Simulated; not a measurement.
Candidate structures and what became of them. [Al(Me)(OH)2]+. Multiplicity 2 throughout.

Start A:

```xyz
9

Al     0.2237     0.4076     1.0378
C     -0.6220    -1.0571    -0.0190
H      0.1348    -1.6404    -0.5403
H     -1.3180    -0.6687    -0.7578
H     -1.1581    -1.7477     0.6289
O     -0.4744     1.6167     0.1654
H     -0.8284     2.3262    -0.3471
O      1.6206     0.4076     0.1649
H      2.4219     0.3556    -0.3327
```
Charge +1, spin multiplicity 2.

Method: PBE/def2-TZVP, unrestricted as run.

```tsv
	start	first stationary point	final structure	point group	ΔE (kcal/mol)
A	pyramidal, angles summing to 284°	very flat minimum	same bonds, trigonal planar	C1	0.0
B	ligands placed rigidly round Al1: trigonal pyramidal	very flat minimum	same bonds, trigonal planar	C1	0.0
C	ligands placed rigidly round Al1: T-shaped	minimum	same bonds, planar with angles of 106°, 110° and 144°; against D: sorted bond angles differing by up to 12°; C–Al–O–H torsions 1/180° against 0/1°	Cs	0.3
D	T-shaped, trans O/O	not proven a minimum	same bonds, trigonal planar	C1	0.0
E	reference geometry (rough parent molecule geometry)	very flat minimum	same bonds, trigonal planar	C1	0.0
F	ligands placed rigidly round Al1: trigonal planar	not proven a minimum	same bonds, trigonal planar	C1	0.0
G	trigonal planar	very flat minimum	same bonds, trigonal planar	C1	0.0
```

ΔE is the electronic energy of the final structure above the lowest one found. Bonds are judged by distance (1.2 times the sum of covalent radii, 1.32 for bridging hydrogen, 1.5 where pieces are held stiffly; atoms across a flat four-ring of two O, N, S or halogen bridges, and doubly bridged s-block atoms, are not joined). An optimiser finds the nearest stationary point, so a lower structure may exist.
